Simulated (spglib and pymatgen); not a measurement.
An unreduced description of a crystal follows.

```
ZrCoF6
1.0
    2.80394    -4.85658     0.00000
    0.00000    -3.23772    -9.23695
    2.80394     1.61886     4.61848
Co F Zr
1 6 1
Direct
  0.89138   0.78602   0.94352
  0.63928   0.84867   0.31718
  0.70193   0.28648   0.69608
  0.08083   0.28557   0.19097
  0.20238   0.72712   0.07407
  0.14348   0.72337   0.56987
  0.58037   0.84493   0.81298
  0.39138   0.78602   0.44352
```

### Question
Find the space group, the conventional cell and the occupied Wyckoff positions.

### Answer
Trigonal, point group -3, Pearson symbol hR8; the primitive cell holds 8 atoms. Sites, in one of the equivalent choices of origin:

Space group R-3, hexagonal axes (No. 148); a = b = 5.6079 Å, c = 13.8554 Å, α = β = 90.00°, γ = 120.00°

```tsv
atom	site	symmetry	x	y	z
Zr	3b	-3.	0.0000	0.0000	0.5000
Co	3a	-3.	0.0000	0.0000	0.0000
F	18f	1	0.1067	0.3349	0.0828
```

Structure: Materials Project mp-556360, relaxed with DFT. Worked out with spglib and pymatgen to 0.01 Å.
